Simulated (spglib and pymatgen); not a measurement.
The cell below is in an arbitrary setting: basis, origin, orientation and order of atoms are not standard.

```xyz
7
Lattice="5.3381 -7.1072 -6.9775 -0.9485 6.1113 1.6286 2.0039 -0.4702 2.9316" Properties=species:S:1:pos:R:3 pbc="T T T"
Cr     3.0319    -1.4125     0.2421
Se     3.8419     1.0666     0.0861
Se     3.4991    -1.6659    -2.3064
Se     1.2735     2.2196     2.0266
Se    -0.3877     5.4224     1.4875
Ti     4.9412    -3.5632    -3.5965
Ti     6.4608    -6.3690    -2.8968
```

Q: Reduce this cell to its standard setting and name the space group.

A: Monoclinic, point group 2/m, Pearson symbol mS14; the primitive cell holds 7 atoms. Sites, in one of the equivalent choices of origin:

Space group C2/m (No. 12); a = 13.515 Å, b = 3.582 Å, c = 6.395 Å, α = γ = 90.00°, β = 116.02°

| atom | site | symmetry | x | y | z |
|---|---|---|---|---|---|
| Ti | 4i | m | 0.2557 | 0.0000 | 0.2920 |
| Cr | 2a | 2/m | 0.0000 | 0.0000 | 0.0000 |
| Se | 4i | m | 0.1149 | 0.0000 | 0.4519 |
| Se | 4i | m | 0.3660 | 0.0000 | 0.0260 |

The structure is the DFT-relaxed one (GGA, GGA+U or r2SCAN) of Materials Project entry mp-1208265. (spglib and pymatgen; tolerance 0.01 Å.)
